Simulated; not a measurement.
Input file for the program: U-B3LYP/cc-pV(T+d)Z on H4Si2 (SMILES [SiH2]=[SiH2]), a point of a bond scan (R = 4.318 Å). Files ending in .json are basis or fitting sets from the Basis Set Exchange.

Input for the program:
```yaml
crystal:
  periodic: [false, false, false]
  atoms:
    - {symbol: Si, position_ang: [-1.06324955, -0.03368643, 0.18321606]}
    - {symbol: Si, position_ang: [3.18974865, 0.10105929, -0.54964818]}
    - {symbol: H, position_ang: [-1.87855913, 1.17243647, -0.07377181]}
    - {symbol: H, position_ang: [-1.80226870, -1.28606454, -0.08306329]}
    - {symbol: H, position_ang: [4.00505823, -1.10506361, -0.29266031]}
    - {symbol: H, position_ang: [3.92876780, 1.35343740, -0.28336883]}
basis:
  gaussian:
    orbitals: cc-pV_T+d_Z.json
hamiltonian:
  xc: {name: B3LYP}
magnetization: {spin_polarized: true, initial_magnetization: 0}
```

Q: Predict the final total energy.

A: -581.2714 hartree. Its determinant has ⟨S²⟩ = 0.49, a mixture of spin states.

Q: How many basis functions does it have, and what does it roughly cost on one machine?

A: 134 functions; around 17 core-seconds (rough).
